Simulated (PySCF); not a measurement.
Gas-phase reaction: 2 CH3CF3 + 4 HF ⇌ C4H10 (isobutane) + 5 F2

Energies from PySCF (xtb for GFN2), thermal terms from the rigid-rotor harmonic-oscillator model, ideal gas at 1 bar. † marks an energy on the PBE0/def2-TZVP geometry and frequencies; other levels use their own. 6-31G* has spherical d functions here. All species are closed-shell singlets. B3LYP is the form with VWN-RPA correlation. The harmonic model lacks anharmonicity and excited electronic states, which grow with temperature; levels with a mode under 35 cm⁻¹ are left out. Internal rotation in CH3CF3, C4H10 (isobutane) is treated as a harmonic vibration of one conformer, which makes the entropy rough.

ΔH° and ΔS° at 298 K: B3LYP/6-31G* 2212 kJ, 36 J/K; B3LYP/def2-TZVP† 2396 kJ, 36 J/K; BLYP/def2-TZVP† 2267 kJ, 36 J/K; GFN2-xTB 1774 kJ, 31 J/K; HF/def2-TZVP† 2695 kJ, 36 J/K.

Problem. With the heat capacities included, give log10 K (1 bar) at 800, 1200, 1400, 1600, 1800 K from B3LYP/6-31G*, B3LYP/def2-TZVP†, BLYP/def2-TZVP†, GFN2-xTB, HF/def2-TZVP†.

Solution. 
| T (K) | B3LYP/6-31G* | B3LYP/def2-TZVP† | BLYP/def2-TZVP† | GFN2-xTB | HF/def2-TZVP† |
|---|---|---|---|---|---|
| 800 | -143.0 | -155.0 | -146.6 | -114.6 | -174.5 |
| 1200 | -95.0 | -103.1 | -97.5 | -76.2 | -116.1 |
| 1400 | -81.3 | -88.2 | -83.4 | -65.2 | -99.4 |
| 1600 | -71.1 | -77.1 | -72.9 | -57.0 | -86.8 |
| 1800 | -63.1 | -68.4 | -64.7 | -50.6 | -77.1 |
